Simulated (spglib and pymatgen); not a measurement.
Cu2SeO4 in P2₁/c

Space group P2₁/c (No. 14); a = 6.9940 Å, b = 5.9373 Å, c = 10.7456 Å, α = γ = 90.00°, β = 128.17°

```csv
atom,site,symmetry,x,y,z
Cu,4e,1,0.4918,0.2959,0.2411
Cu,2a,-1,0.0000,0.0000,0.0000
Cu,2b,-1,0.5000,0.5000,0.5000
Se,4e,1,0.8342,0.4253,0.0991
O,4e,1,0.0480,0.2872,0.0994
O,4e,1,0.5866,0.0619,0.3986
O,4e,1,0.3456,0.0315,0.0986
O,4e,1,0.7380,0.2154,0.1578
```

Q: Generate every atomic position in the conventional cell.

A: 28 atoms, in fractional coordinates:

```tsv
atom	x	y	z
Cu	0.4918	0.2041	0.7411
Cu	0.4918	0.2959	0.2411
Cu	0.5082	0.7041	0.7589
Cu	0.5082	0.7959	0.2589
Cu	0.0000	0.0000	0.0000
Cu	0.0000	0.5000	0.5000
Cu	0.5000	0.0000	0.0000
Cu	0.5000	0.5000	0.5000
Se	0.1658	0.5747	0.9009
Se	0.1658	0.9253	0.4009
Se	0.8342	0.0747	0.5991
Se	0.8342	0.4253	0.0991
O	0.0480	0.2128	0.5994
O	0.0480	0.2872	0.0994
O	0.9520	0.7128	0.9006
O	0.9520	0.7872	0.4006
O	0.4134	0.5619	0.1014
O	0.4134	0.9381	0.6014
O	0.5866	0.0619	0.3986
O	0.5866	0.4381	0.8986
O	0.3456	0.0315	0.0986
O	0.3456	0.4685	0.5986
O	0.6544	0.5315	0.4014
O	0.6544	0.9685	0.9014
O	0.2620	0.7154	0.3422
O	0.2620	0.7846	0.8422
O	0.7380	0.2154	0.1578
O	0.7380	0.2846	0.6578
```

The structure is the DFT-relaxed one (GGA, GGA+U or r2SCAN) of Materials Project entry mp-560561. By spglib and pymatgen, symprec 0.01 Å.
